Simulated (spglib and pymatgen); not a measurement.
## Li2Pt: one structure

```
Li2Pt
1.0
    4.17213     0.00000     0.00000
   -2.08607     3.61317     0.00000
    0.00000     0.00000     2.64255
Li Pt
2 1
Cartesian
  0.00000   2.40878   1.32127
  2.08607   1.20439   1.32127
  0.00000   0.00000   0.00000
```

Question: Compute the reciprocal basis b1, b2, b3 (a_i·b_j = 2π δ_ij).

Answer: rows in 1/Å:
```
1.5060  0.8695  0.0000
0.0000  1.7390  0.0000
0.0000  0.0000  2.3777
```

Zone volume 6.227 Å⁻³.

Question: How many irreducible k-points remain of a Γ-centred 12×12×16 mesh, with time reversal?

Answer: 171 of 2304.

The structure is the DFT-relaxed one (GGA, GGA+U or r2SCAN) of Materials Project entry mp-2170. Analysis: spglib and pymatgen, 0.01 Å.
